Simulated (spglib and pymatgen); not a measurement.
# Ba2Bi3 in Immm

```cif
data_Ba4Bi6
_chemical_formula_sum 'Ba4 Bi6'
_space_group_name_H-M_alt 'Immm'
_space_group_IT_number 71
_space_group_name_Hall '-I 2 2'
_cell_length_a 4.80612
_cell_length_b 8.03196
_cell_length_c 10.29051
_cell_angle_alpha 90.000
_cell_angle_beta 90.000
_cell_angle_gamma 90.000
loop_
_atom_site_label
_atom_site_type_symbol
_atom_site_symmetry_multiplicity
_atom_site_Wyckoff_symbol
_atom_site_fract_x
_atom_site_fract_y
_atom_site_fract_z
_atom_site_occupancy
Ba1 Ba 4 j 0.00000 0.50000 0.22408 1
Bi1 Bi 4 h 0.00000 0.20443 0.50000 1
Bi2 Bi 2 a 0.00000 0.00000 0.00000 1
```

What layers does a cut along (110) meet, and what is the surface unit cell?

Surface mesh 6.955 Å × 6.955 Å, angle 95.4°, area 48.16 Å². The stacking repeats (up to a lateral shift) every 4.124 Å. Layers (atoms within 0.1 Å grouped), per mesh:

```
layer  height (Å)  atoms  gap to next (Å)
-----  ----------  -----  ---------------
1            0.00    Ba2             1.22
2            1.22     Bi             0.84
3            2.06     Bi             0.84
4            2.91     Bi             1.22
```

Coordinates from mp-569529 of the Materials Project (computed, not measured). (spglib and pymatgen; tolerance 0.01 Å.)
